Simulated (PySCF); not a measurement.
Gas-phase reaction: Ga(CH3)3.NH3 + HCN → GaH(CH3)2 + C2H6 + N2

Method: PySCF energies plus ideal-gas RRHO corrections (1 bar). † marks an energy on the PBE0/def2-TZVP geometry and frequencies; other levels use their own. CCSD(T) freezes the core. 6-31G* has spherical d functions here. All species are closed-shell singlets. B3LYP is the form with VWN-RPA correlation. Ga: all electrons, no relativistic terms. Adducts (Ga(CH3)3.NH3) have no counterpoise correction, and HF, PBE, BLYP, B3LYP and PBE0 lack dispersion. Methyl groups turn as free rotors in GaH(CH3)2. GaH(CH3)2: computed as isolated molecules; such fragments, hydroxides, amides, oligomers or adducts are transient or little studied in the gas. CCSD(T) isn't extrapolated to the basis-set limit. The harmonic model lacks anharmonicity and excited electronic states, which grow with temperature; levels with a mode under 35 cm⁻¹ are left out. Internal rotation in C2H6 is treated as a harmonic vibration of one conformer, which makes the entropy rough. Soft modes under 120 cm⁻¹ make the harmonic entropy rough for Ga(CH3)3.NH3.

ΔH° and ΔS° at 298 K: B3LYP/def2-TZVP† -75 kJ, 113 J/K; CCSD(T)/def2-SVP† -73 kJ, 113 J/K; HF/6-31G* -130 kJ, 116 J/K; HF/def2-TZVP† -114 kJ, 113 J/K; PBE/def2-SVP -63 kJ, 113 J/K; PBE0/def2-SVP† -64 kJ, 113 J/K.

Task: With the heat capacities included, give log10 K (1 bar) at 600, 800, 1200, 1800, 2000 K from B3LYP/def2-TZVP†, CCSD(T)/def2-SVP†, HF/6-31G*, HF/def2-TZVP†, PBE/def2-SVP, PBE0/def2-SVP†.

Result: 
| T (K) | B3LYP/def2-TZVP† | CCSD(T)/def2-SVP† | HF/6-31G* | HF/def2-TZVP† | PBE/def2-SVP | PBE0/def2-SVP† |
|---|---|---|---|---|---|---|
| 600 | 12.1 | 11.9 | 17.0 | 15.5 | 11.1 | 11.1 |
| 800 | 10.2 | 10.1 | 13.9 | 12.7 | 9.4 | 9.4 |
| 1200 | 8.1 | 8.0 | 10.7 | 9.8 | 7.6 | 7.6 |
| 1800 | 6.6 | 6.5 | 8.3 | 7.7 | 6.2 | 6.2 |
| 2000 | 6.2 | 6.2 | 7.8 | 7.3 | 5.9 | 5.9 |
